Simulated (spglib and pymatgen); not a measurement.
```cif
data_C8Ni48W48
_chemical_formula_sum 'Ni48 W48 C8'
_space_group_name_H-M_alt 'Fd-3m :1'
_space_group_IT_number 227
_space_group_name_Hall 'F 4d 2 3 -1d'
_cell_length_a 10.84801
_cell_length_b 10.84801
_cell_length_c 10.84801
_cell_angle_alpha 90.000
_cell_angle_beta 90.000
_cell_angle_gamma 90.000
loop_
_atom_site_label
_atom_site_type_symbol
_atom_site_symmetry_multiplicity
_atom_site_Wyckoff_symbol
_atom_site_fract_x
_atom_site_fract_y
_atom_site_fract_z
_atom_site_occupancy
Ni1 Ni 32 e 0.33346 0.33346 0.33346 1
Ni2 Ni 16 c 0.12500 0.12500 0.12500 1
W1 W 48 f 0.00000 0.00000 0.29938 1
C1 C 8 b 0.50000 0.50000 0.50000 1
```

Describe the stacking of atomic layers parallel to (110) and the surface mesh of an ideal cut.

Surface mesh 7.671 Å × 10.848 Å, angle 90.0°, area 83.21 Å². The stacking repeats (up to a lateral shift) every 3.835 Å. Layers (atoms within 0.1 Å grouped), per mesh:

```json
[
 {"layer": "1", "height (Å)": "0.00", "atoms": "Ni2", "gap to next (Å)": "0.26"},
 {"layer": "2", "height (Å)": "0.26", "atoms": "W4", "gap to next (Å)": "0.38"},
 {"layer": "3", "height (Å)": "0.64", "atoms": "Ni2", "gap to next (Å)": "0.38"},
 {"layer": "4", "height (Å)": "1.02", "atoms": "W4", "gap to next (Å)": "0.26"},
 {"layer": "5", "height (Å)": "1.27", "atoms": "Ni2", "gap to next (Å)": "1.28"},
 {"layer": "6", "height (Å)": "2.55", "atoms": "C2 W4 Ni6", "gap to next (Å)": "1.28"}
]
```

Structure: Materials Project mp-1194082, relaxed with DFT. Worked out with spglib and pymatgen to 0.01 Å.
